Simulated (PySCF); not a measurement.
Re(O)3(Cl) anion (ClO₃Re), SMILES [O]=[Re](=[O])(=[O])[Cl] (connectivity only; charge and spin as stated), charge -1, multiplicity 2. Atoms are numbered in the order given.

```xyz
5

Re     0.2617     0.0017     0.0000
O      1.5180    -1.1993     0.0000
O      0.3295     0.8758     1.5080
O      0.3295     0.8758    -1.5080
Cl    -2.1790    -0.2676     0.0000
```
Charge -1, spin multiplicity 2.

Geometry: B3LYP-D3(BJ)/def2-SVPD. The multiplicity is an assumed one; no other spin state was optimised. The isomer is the one that the SMILES or the coordinates give; other isomers of the formula were not compared. The def2 effective core potentials stand for the cores of Re; spin–orbit coupling is left out.

Method: B3LYP-D3(BJ)/def2-SVPD in PySCF.

Frequencies are harmonic and unscaled.

```json
[
 {"mode": "1", "ν (cm⁻¹)": "108", "IR (km/mol)": "13.8", "moving atoms (share of kinetic energy)": "O 61 %, Cl 25 %, Re 13 %"},
 {"mode": "2", "ν (cm⁻¹)": "148", "IR (km/mol)": "12.1", "moving atoms (share of kinetic energy)": "O 64 %, Cl 25 %, Re 11 %"},
 {"mode": "3", "ν (cm⁻¹)": "239", "IR (km/mol)": "29.4", "moving atoms (share of kinetic energy)": "Cl 57 %, O 39 %"},
 {"mode": "4", "ν (cm⁻¹)": "264", "IR (km/mol)": "73.8", "moving atoms (share of kinetic energy)": "O 59 %, Re 26 %, Cl 14 %"},
 {"mode": "5", "ν (cm⁻¹)": "289", "IR (km/mol)": "2.3", "moving atoms (share of kinetic energy)": "O 82 %, Cl 13 %"},
 {"mode": "6", "ν (cm⁻¹)": "327", "IR (km/mol)": "7.0", "moving atoms (share of kinetic energy)": "O 95 %"},
 {"mode": "7", "ν (cm⁻¹)": "858", "IR (km/mol)": "301.4", "moving atoms (share of kinetic energy)": "O 90 %, Re 10 %"},
 {"mode": "8", "ν (cm⁻¹)": "907", "IR (km/mol)": "247.6", "moving atoms (share of kinetic energy)": "O 90 %, Re 10 %"},
 {"mode": "9", "ν (cm⁻¹)": "952", "IR (km/mol)": "79.9", "moving atoms (share of kinetic energy)": "O 98 %"}
]
```
